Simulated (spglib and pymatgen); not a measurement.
```yaml
crystal:
  lattice:
    - [3.27354, 0.00000, 0.00000]
    - [0.00000, 3.27354, 0.00000]
    - [0.00000, 0.00000, 3.27354]
  atoms:
    - { symbol: Mg, position: [0.50000, 0.50000, 0.50000] }
    - { symbol: Au, position: [0.00000, 0.00000, 0.00000] }
```

Problem. Write the same structure as an XYZ file.

Solution. 
```xyz
2
Lattice="3.2735 0.0000 0.0000 0.0000 3.2735 0.0000 0.0000 0.0000 3.2735" Properties=species:S:1:pos:R:3 pbc="T T T"
Mg     1.6368     1.6368     1.6368
Au     0.0000     0.0000     0.0000
```

The structure is the DFT-relaxed one (GGA, GGA+U or r2SCAN) of Materials Project entry mp-437. Analysis: spglib and pymatgen, 0.01 Å.
